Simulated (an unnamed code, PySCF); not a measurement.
This triplet is an excited state, 1.65 eV above the relaxed singlet at the level frozen-core CCSD(T)/cc-pVTZ // B3LYP-D3(BJ)/def2-TZVP (unnamed code).

B3LYP has the VWN-RPA correlation part, as in Gaussian. 

**CH4GeS, SMILES `[CH3][Ge][SH]` (excited triplet; C–Ge–S–H torsion 93°) (charge 0, multiplicity 3)**

Computed with B3LYP-D3(BJ)/def2-TZVP run with PySCF 2.14.0.

| Item | Value |
|---|---|
| highest occupied spin orbital | -4.68 eV |
| dipole moment | 1.72 D |
| total energy | -68457.51 eV |
| cost | about 90 core-seconds (a rough figure) |

```xyz
7

C     -1.1917     0.1155    -0.3819
Ge     0.3802    -0.9459     0.3301
S      2.3731    -0.4804    -0.5918
H     -2.0956    -0.2590     0.0924
H     -1.0316     1.1630    -0.1344
H     -1.2318    -0.0335    -1.4590
H      2.7974     0.4403     0.2966
```
Charge 0, spin multiplicity 3.
